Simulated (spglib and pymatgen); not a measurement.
# Zr5Sb3: a form to analyse

This cell was written in a non-standard basis with a shifted origin.

```cif
data_Sb6Zr10
_chemical_formula_sum 'Sb6 Zr10'
_space_group_name_H-M_alt 'P 1'
_space_group_IT_number 1
_cell_length_a 8.49546
_cell_length_b 8.49546
_cell_length_c 10.27602
_cell_angle_alpha 34.236
_cell_angle_beta 114.416
_cell_angle_gamma 120.000
loop_
_space_group_symop_operation_xyz
  'x, y, z'
loop_
_atom_site_label
_atom_site_type_symbol
_atom_site_fract_x
_atom_site_fract_y
_atom_site_fract_z
_atom_site_occupancy
Sb1 Sb 0.33583 0.43563 0.01320 1
Sb2 Sb 0.56291 0.04917 0.01320 1
Sb3 Sb 0.94937 0.54917 0.51320 1
Sb4 Sb 0.56291 0.93563 0.51320 1
Sb5 Sb 0.94937 0.82209 0.01320 1
Sb6 Sb 0.33583 0.32209 0.51320 1
Zr1 Zr 0.94937 0.19046 0.51320 1
Zr2 Zr 0.69454 0.68080 0.51320 1
Zr3 Zr 0.61603 0.51896 0.26320 1
Zr4 Zr 0.20420 0.93563 0.51320 1
Zr5 Zr 0.20420 0.69046 0.01320 1
Zr6 Zr 0.28270 0.35230 0.76320 1
Zr7 Zr 0.69454 0.43563 0.01320 1
Zr8 Zr 0.28270 0.85230 0.26320 1
Zr9 Zr 0.94937 0.18080 0.01320 1
Zr10 Zr 0.61603 0.01896 0.76320 1
```

Task: What is the symmetry of this crystal? Give space group, standard cell and sites.

Result: Hexagonal, point group 6/mmm, Pearson symbol hP16; the primitive cell holds 16 atoms. Sites, in one of the equivalent choices of origin:

Space group P6₃/mcm (No. 193); a = 8.495 Å, b = 8.495 Å, c = 5.781 Å, α = 90.00°, β = 90.00°, γ = 120.00°

```
atom  site  symmetry       x       y       z
----  ----  --------  ------  ------  ------
Zr      6g       m2m  0.2548  0.2548  0.7500
Zr      4d       3.2  0.3333  0.6667  0.0000
Sb      6g       m2m  0.3865  0.3865  0.2500
```

Structure: Materials Project mp-2649, relaxed with DFT. Worked out with spglib and pymatgen to 0.01 Å.
